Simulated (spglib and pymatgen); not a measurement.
K(AsRu)2: one structure

Here is the system:

```
CELL_PARAMETERS angstrom
     -2.04250     2.04250     6.46009
      2.04250    -2.04250     6.46009
      2.04250     2.04250    -6.46009
ATOMIC_POSITIONS crystal
  K  0.00000 0.00000 0.00000
  As 0.34943 0.34943 0.00000
  As 0.65057 0.65057 0.00000
  Ru 0.75000 0.25000 0.50000
  Ru 0.25000 0.75000 0.50000
```

Question: Reduce this cell to its standard setting and name the space group.

Answer: Tetragonal, point group 4/mmm, Pearson symbol tI10; the primitive cell holds 5 atoms. Sites, in one of the equivalent choices of origin:

Space group I4/mmm (No. 139); a = b = 4.0850 Å, c = 12.9202 Å, α = β = γ = 90.00°

```csv
atom,site,symmetry,x,y,z
K,2a,4/mmm,0.0000,0.0000,0.0000
As,4e,4mm,0.0000,0.0000,0.3494
Ru,4d,-4m2,0.0000,0.5000,0.2500
```

The structure is the DFT-relaxed one (GGA, GGA+U or r2SCAN) of Materials Project entry mp-1206600. (spglib and pymatgen; tolerance 0.01 Å.)
